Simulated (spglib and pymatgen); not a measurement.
Space group Pna2₁ (No. 33); a = 6.971 Å, b = 6.353 Å, c = 9.540 Å, α = β = γ = 90.00°

| atom | site | symmetry | x | y | z |
|---|---|---|---|---|---|
| Er | 4a | 1 | 0.1011 | 0.0414 | 0.4919 |
| Sc | 4a | 1 | 0.4960 | 0.0035 | 0.2382 |
| S | 4a | 1 | 0.3136 | 0.3262 | 0.3157 |
| S | 4a | 1 | 0.1810 | 0.8231 | 0.1696 |
| S | 4a | 1 | 0.0498 | 0.3529 | 0.9896 |

Problem. Generate every atomic position in the conventional cell.

Solution. 20 atoms, in fractional coordinates:

```tsv
atom	x	y	z
Er	0.1011	0.0414	0.4919
Er	0.3989	0.5414	0.9919
Er	0.6011	0.4586	0.4919
Er	0.8989	0.9586	0.9919
Sc	0.0040	0.5035	0.7382
Sc	0.4960	0.0035	0.2382
Sc	0.5040	0.9965	0.7382
Sc	0.9960	0.4965	0.2382
S	0.1864	0.8262	0.8157
S	0.3136	0.3262	0.3157
S	0.6864	0.6738	0.8157
S	0.8136	0.1738	0.3157
S	0.1810	0.8231	0.1696
S	0.3190	0.3231	0.6696
S	0.6810	0.6769	0.1696
S	0.8190	0.1769	0.6696
S	0.0498	0.3529	0.9896
S	0.4502	0.8529	0.4896
S	0.5498	0.1471	0.9896
S	0.9502	0.6471	0.4896
```

Structure: Materials Project mp-1190244, relaxed with DFT. By spglib and pymatgen, symprec 0.01 Å.
